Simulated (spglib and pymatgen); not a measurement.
Simulated powder pattern, Cu Kα1, λ = 1.54056 Å (kinematic, ideal powder, no thermal factors, no anomalous dispersion; the 14 strongest lines at most, above 1 %, up to 2θ = 90°):

```
2θ (°)  I/Imax (%)
------  ----------
15.33           24
18.55           28
20.06           37
21.92           43
24.79           96
28.00           77
28.47          100
28.52           63
29.13           23
29.91           76
30.33           29
31.52           29
35.82           45
42.04           25
```

Problem. Which structure gives this pattern?
A) K3H(SO4)2, C2/c (No. 15), a = 15.0110 Å, b = 5.7769 Å, c = 9.9482 Å, α = γ = 90.00°, β = 102.85°
B) KNaMnO2, Cccm (No. 66), a = 9.4520 Å, b = 9.8123 Å, c = 7.0559 Å, α = β = γ = 90.00°
C) KNaS2O7, P-1 (No. 2), a = 5.9879 Å, b = 7.3475 Å, c = 7.5967 Å, α = 101.50°, β = 90.13°, γ = 94.40°
D) NaTm(SO4)2, P2₁/m (No. 11), a = 4.7595 Å, b = 6.8503 Å, c = 9.8968 Å, α = γ = 90.00°, β = 97.22°

Solution. C, KNaS2O7, P-1 (No. 2), a = 5.9879 Å, b = 7.3475 Å, c = 7.5967 Å, α = 101.50°, β = 90.13°, γ = 94.40°

Other candidates: NaTm(SO4)2, DFT-relaxed, Materials Project mp-7719; KNaMnO2, DFT-relaxed, Materials Project mp-559242; K3H(SO4)2, DFT-relaxed, Materials Project mp-23779.

Coordinates from mp-555576 of the Materials Project (computed, not measured). Worked out with spglib and pymatgen to 0.01 Å.
